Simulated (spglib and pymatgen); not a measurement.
Tm$_{5}$Re$_{2}$C$_{7}$ structure problem

```yaml
crystal:
  lattice:
    - [3.95985, -7.15706, 0.00000]
    - [3.95985, 7.15706, 0.00000]
    - [0.00000, 0.00000, 3.36156]
  atoms:
    - { symbol: Tm, position: [0.50000, 0.50000, 0.00000] }
    - { symbol: Tm, position: [0.07676, 0.33604, 0.50000] }
    - { symbol: Tm, position: [0.92324, 0.66396, 0.50000] }
    - { symbol: Tm, position: [0.33604, 0.07676, 0.50000] }
    - { symbol: Tm, position: [0.66396, 0.92324, 0.50000] }
    - { symbol: Re, position: [0.71538, 0.28462, 0.00000] }
    - { symbol: Re, position: [0.28462, 0.71538, 0.00000] }
    - { symbol: C, position: [0.62395, 0.37605, 0.50000] }
    - { symbol: C, position: [0.37605, 0.62395, 0.50000] }
    - { symbol: C, position: [0.00000, 0.00000, 0.00000] }
    - { symbol: C, position: [0.17049, 0.17049, 0.00000] }
    - { symbol: C, position: [0.82951, 0.82951, 0.00000] }
    - { symbol: C, position: [0.00000, 0.50000, 0.00000] }
    - { symbol: C, position: [0.50000, 0.00000, 0.00000] }
```

Problem. Write the same structure as an XYZ file.

Solution. 
```xyz
14
Lattice="3.9598 -7.1571 0.0000 3.9598 7.1571 0.0000 0.0000 0.0000 3.3616" Properties=species:S:1:pos:R:3 pbc="T T T"
Tm     3.9598     0.0000     0.0000
Tm     1.6346     1.8557     1.6808
Tm     6.2851    -1.8557     1.6808
Tm     1.6346    -1.8557     1.6808
Tm     6.2851     1.8557     1.6808
Re     3.9598    -3.0830     0.0000
Re     3.9598     3.0830     0.0000
C      3.9598    -1.7742     1.6808
C      3.9598     1.7742     1.6808
C      0.0000     0.0000     0.0000
C      1.3502     0.0000     0.0000
C      6.5695     0.0000     0.0000
C      1.9799     3.5785     0.0000
C      1.9799    -3.5785     0.0000
```

Structure: Materials Project mp-1207951, relaxed with DFT. Analysis: spglib and pymatgen, 0.01 Å.
